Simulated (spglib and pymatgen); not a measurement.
```cif
data_Be6Rh2
_chemical_formula_sum 'Be6 Rh2'
_space_group_name_H-M_alt 'P63/mmc'
_space_group_IT_number 194
_space_group_name_Hall '-P 6c 2c'
_cell_length_a 4.80888
_cell_length_b 4.80888
_cell_length_c 3.74337
_cell_angle_alpha 90.000
_cell_angle_beta 90.000
_cell_angle_gamma 120.000
loop_
_atom_site_label
_atom_site_type_symbol
_atom_site_symmetry_multiplicity
_atom_site_Wyckoff_symbol
_atom_site_fract_x
_atom_site_fract_y
_atom_site_fract_z
_atom_site_occupancy
Be1 Be 6 h 0.16015 0.32031 0.25000 1
Rh1 Rh 2 d 0.66667 0.33333 0.25000 1
```

Question: Which lines does a powder of this crystal give with Co Kα radiation (λ = 1.79026 Å)?

Answer: Simulated powder pattern, Co Kα, λ = 1.79026 Å (kinematic, ideal powder, no thermal factors, no anomalous dispersion; the 30 strongest lines at most, above 1 %, up to 2θ = 90°):

```json
[
 {"2θ (°)": "24.82", "d (Å)": "4.165", "I/Imax (%)": "45", "hkl": "(1 0 -1 0)"},
 {"2θ (°)": "37.51", "d (Å)": "2.784", "I/Imax (%)": "100", "hkl": "(1 0 -1 1)"},
 {"2θ (°)": "43.71", "d (Å)": "2.404", "I/Imax (%)": "43", "hkl": "(1 1 -2 0)"},
 {"2θ (°)": "50.92", "d (Å)": "2.082", "I/Imax (%)": "10", "hkl": "(2 0 -2 0)"},
 {"2θ (°)": "57.14", "d (Å)": "1.872", "I/Imax (%)": "9.8", "hkl": "(0002)"},
 {"2θ (°)": "58.93", "d (Å)": "1.820", "I/Imax (%)": "40", "hkl": "(2 0 -2 1)"},
 {"2θ (°)": "63.25", "d (Å)": "1.707", "I/Imax (%)": "6.9", "hkl": "(1 0 -1 2)"},
 {"2θ (°)": "69.32", "d (Å)": "1.574", "I/Imax (%)": "5.8", "hkl": "(2 1 -3 0)"},
 {"2θ (°)": "74.61", "d (Å)": "1.477", "I/Imax (%)": "18", "hkl": "(1 1 -2 2)"},
 {"2θ (°)": "76.18", "d (Å)": "1.451", "I/Imax (%)": "24", "hkl": "(2 1 -3 1)"},
 {"2θ (°)": "80.04", "d (Å)": "1.392", "I/Imax (%)": "5.6", "hkl": "(2 0 -2 2)"},
 {"2θ (°)": "80.30", "d (Å)": "1.388", "I/Imax (%)": "7.2", "hkl": "(3 0 -3 0)"}
]
```

Coordinates from mp-864894 of the Materials Project (computed, not measured). (spglib and pymatgen; tolerance 0.01 Å.)
